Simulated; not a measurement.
## Habitual settings against a tight run: RbPbF3 (Pm-3m, 5 atoms in the cell)

Self-consistent single point.

```yaml
crystal:
  lattice:
    - [4.88068, 0.00000, 0.00000]
    - [0.00000, 4.88068, 0.00000]
    - [0.00000, 0.00000, 4.88068]
  atoms:
    - { symbol: Rb, position: [0.00000, 0.00000, 0.00000] }
    - { symbol: Pb, position: [0.50000, 0.50000, 0.50000] }
    - { symbol: F, position: [0.00000, 0.50000, 0.50000] }
    - { symbol: F, position: [0.50000, 0.00000, 0.50000] }
    - { symbol: F, position: [0.50000, 0.50000, 0.00000] }
```

Computed with LDA (PW92), default PAW files made with PBE (plane waves).

Base settings: basis.ecutwfc = 420 eV; kpoints.mp_grid.grid = 4 4 4; hamiltonian.xc = lda; hamiltonian.pseudopotentials = {kind: paw} (the program's default PAW files); scf.occupations.method = fermi_dirac; scf.occupations.width = 0.05 eV.

Tight run (finer mesh or higher cutoff; not a proven limit): basis.ecutwfc: 420 eV → 590 eV; kpoints.mp_grid.grid: 4 4 4 → 6 6 6; scf.convergence.dr2_threshold: default (1e-07 eV) → 1e-09 eV. It gave top of the valence band (on the code's own zero) 3.68 eV; gap on the k-point mesh 2.95 eV; pressure -4.44 GPa.

Quick runs, as changes from the base:
- A: the base itself
- B: basis.ecutwfc: 420 eV → 250 eV; kpoints.mp_grid.grid: 4 4 4 → 3 3 3; scf.occupations.method: fermi_dirac → cold; scf.occupations.width: 0.05 eV → 0.272 eV
- C: basis.ecutwfc: 420 eV → 295 eV; hamiltonian.xc: lda → pbesol [PBEsol]
- D: basis.ecutwfc: 420 eV → 250 eV; kpoints.mp_grid.grid: 4 4 4 → 1 1 1; scf.convergence.dr2_threshold: default (1e-07 eV) → 0.0001 eV
- E: basis.ecutwfc: 420 eV → 335 eV; kpoints.mp_grid.grid: 4 4 4 → 6 6 6; hamiltonian.xc: lda → pbesol; scf.occupations.width: 0.05 eV → 0.5 eV [PBEsol]
- F: kpoints.mp_grid.grid: 4 4 4 → 3 3 3; hamiltonian.xc: lda → b3lyp [B3LYP]
- G: hamiltonian.xc: lda → hse06; hamiltonian.pseudopotentials: {kind: paw} (the program's default PAW files) → {kind: paw}, with the files named one by one [HSE06]

Energies are extrapolated to zero smearing width, which holds to low order in the width alone.

Dashes: gap of B, D, F, left out as unsure on this mesh or at this smearing; energy of C, E, F, G, another energy zero; count of F, G, another kind of functional, whose work the count does not hold.

Gaps are read on each run's own mesh, which may miss the band edges.

† marks runs with another functional, U, potentials or spin treatment: their distance from the tight run is not a convergence error alone.

The count of work is k-points × plane waves × bands × iterations; it is no time. 

Pressures in the table are the program's without its Pulay estimate, at a fixed set of plane waves; the tight run's value above holds the estimate.

The starting cell comes from a database of computed structures (which also holds hypothetical and non-ambient phases and stackings), without a prior relaxation at this level. Its lattice was rescaled by a random factor within 2.5 % of one. Spin-orbit coupling is off. In the base run, with a pressure of about -4 GPa the cell is away from its equilibrium volume at this level.

| run | energy less tight (meV/atom) | pressure less tight (GPa) | gap on the mesh less tight (eV) | count of work / tight |
|---|---|---|---|---|
| A | 6.3 | -0.41 | -0.002 | 0.27 |
| B | 1934.0 | -63.97 | – | 0.047 |
| C† | – | -18.13 | 0.077 | 0.13 |
| D | 1516.2 | -75.51 | – | 0.010 |
| E† | – | -4.64 | 0.091 | 0.40 |
| F† | – | 3.81 | – | – |
| G† | – | 3.09 | 1.198 | – |

Among the runs at the tight run's level, the energy misses run from 6.3 to 1934.0 meV/atom.

Left out of this page: 1 run of the series outside the window shown, repeating another row's setting, or not comparable.

Keys are those of the program.
